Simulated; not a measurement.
Quick settings and what they miss: ZnCu2 (P1, 3 atoms in the cell)

Self-consistent single point.

```
ZnCu2
1.0
    2.58383     0.00000     0.00000
   -1.29191     2.23766     0.00000
    0.00000     0.00000     6.29337
Zn Cu
1 2
Cartesian
 -0.00214  -0.04149   0.03706
  0.00541   1.53839   4.13298
  1.28865   0.74076   2.12334
```

Method: PBEsol, PAW files made with PBE (plane waves).

Base settings: basis.ecutwfc = 30.9 Ry; kpoints.mp_grid.grid = 15 15 6; kpoints.mp_grid.shift = 0.5 0.5 0.5; hamiltonian.xc = pbesol; hamiltonian.pseudopotentials = {kind: paw} (the program's default PAW files); scf.occupations.method = cold; scf.occupations.width = 0.02 Ry.

Tight run (finer mesh or higher cutoff; not a proven limit): basis.ecutwfc: 30.9 Ry → 43.4 Ry; kpoints.mp_grid.grid: 15 15 6 → 21 21 9; scf.convergence.dr2_threshold: default (1e-07 eV) → 1e-09 eV. It gave Fermi level (on the code's own zero) 15.26 eV; pressure -1.15 GPa; largest force (vector length) 0.343 eV/Å.

Quick runs, as changes from the base:
- A: the base itself
- B: basis.ecutwfc: 30.9 Ry → 21.7 Ry; kpoints.mp_grid.grid: 15 15 6 → 4 4 4; scf.occupations.method: cold → methfessel_paxton; scf.occupations.width: 0.02 Ry → 0.01 Ry
- C: basis.ecutwfc: 30.9 Ry → 18.4 Ry; kpoints.mp_grid.grid: 15 15 6 → 6 6 6; scf.occupations.method: cold → gaussian; scf.occupations.width: 0.02 Ry → 0.01 Ry
- D: basis.ecutwfc: 30.9 Ry → 24.6 Ry; kpoints.mp_grid.grid: 15 15 6 → 2 2 2
- E: basis.ecutwfc: 30.9 Ry → 15.4 Ry; kpoints.mp_grid.grid: 15 15 6 → 4 4 4; scf.occupations.method: cold → methfessel_paxton; scf.occupations.width: 0.02 Ry → 0.01 Ry; scf.convergence.dr2_threshold: default (1e-07 eV) → 0.001 eV
- F: basis.ecutwfc: 30.9 Ry → 21.7 Ry; kpoints.mp_grid.grid: 15 15 6 → 8 8 8; scf.occupations.method: cold → methfessel_paxton; scf.occupations.width: 0.02 Ry → 0.01 Ry

Energies are extrapolated to zero smearing width, which holds to low order in the width alone.

The count of work is k-points × plane waves × bands × iterations; it is no time. 

Pressures in the table are the program's without its Pulay estimate, at a fixed set of plane waves; the tight run's value above holds the estimate.

The starting cell comes from a database of computed structures (which also holds hypothetical and non-ambient phases and stackings), without a prior relaxation at this level. Its atoms were displaced at random from the sites of space group no. 164. Spin polarisation is off.

```tsv
run	energy less tight (meV/atom)	pressure less tight (GPa)	largest miss in a force vector (eV/Å)	count of work / tight
A	0.9	-0.10	0.004	0.16
B	208.6	-22.40	0.041	0.0038
C	1375.7	-116.08	0.198	0.010
D	-125.7	-3.84	0.213	0.00055
E	6245.4	-419.65	0.451	0.0011
F	178.4	-21.69	0.027	0.030
```

Among the runs at the tight run's level, the energy misses run from 0.9 to 6245.4 meV/atom.

Keys are those of the program.
